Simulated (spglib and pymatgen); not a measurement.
Space group Fm-3m (No. 225); a = b = c = 5.9211 Å, α = β = γ = 90.00°

```json
[
 {"atom": "Pm", "site": "4a", "symmetry": "m-3m", "x": "0.0000", "y": "0.0000", "z": "0.0000"},
 {"atom": "Se", "site": "4b", "symmetry": "m-3m", "x": "0.5000", "y": "0.5000", "z": "0.5000"}
]
```

In a 2×2×2 supercell of the conventional cell, repeated periodically, the Se atom at (0.5000, 0.5000, 0.5000) of the first cell is replaced by Sc; no atom relaxes.

### Question
Give the symmetry of the changed crystal and its independent sites.

### Answer
Cubic, point group m-3m (order 48, from 48), Pearson symbol cP64. (No energy is implied.) Sites in one of the equivalent settings:

Space group Pm-3m (No. 221); a = b = c = 11.8422 Å, α = β = γ = 90.00°

```json
[
 {"atom": "Pm", "site": "8g", "symmetry": ".3m", "x": "0.2500", "y": "0.2500", "z": "0.2500"},
 {"atom": "Se", "site": "12i", "symmetry": "m.m2", "x": "0.0000", "y": "0.2500", "z": "0.2500"},
 {"atom": "Se", "site": "12j", "symmetry": "m.m2", "x": "0.2500", "y": "0.2500", "z": "0.5000"},
 {"atom": "Pm", "site": "6e", "symmetry": "4m.m", "x": "0.0000", "y": "0.0000", "z": "0.2500"},
 {"atom": "Pm", "site": "12h", "symmetry": "mm2..", "x": "0.0000", "y": "0.2500", "z": "0.5000"},
 {"atom": "Pm", "site": "6f", "symmetry": "4m.m", "x": "0.2500", "y": "0.5000", "z": "0.5000"},
 {"atom": "Sc", "site": "1a", "symmetry": "m-3m", "x": "0.0000", "y": "0.0000", "z": "0.0000"},
 {"atom": "Se", "site": "3d", "symmetry": "4/mm.m", "x": "0.0000", "y": "0.0000", "z": "0.5000"},
 {"atom": "Se", "site": "3c", "symmetry": "4/mm.m", "x": "0.0000", "y": "0.5000", "z": "0.5000"},
 {"atom": "Se", "site": "1b", "symmetry": "m-3m", "x": "0.5000", "y": "0.5000", "z": "0.5000"}
]
```

Coordinates from mp-1232234 of the Materials Project (computed, not measured). (spglib and pymatgen; tolerance 0.01 Å.)
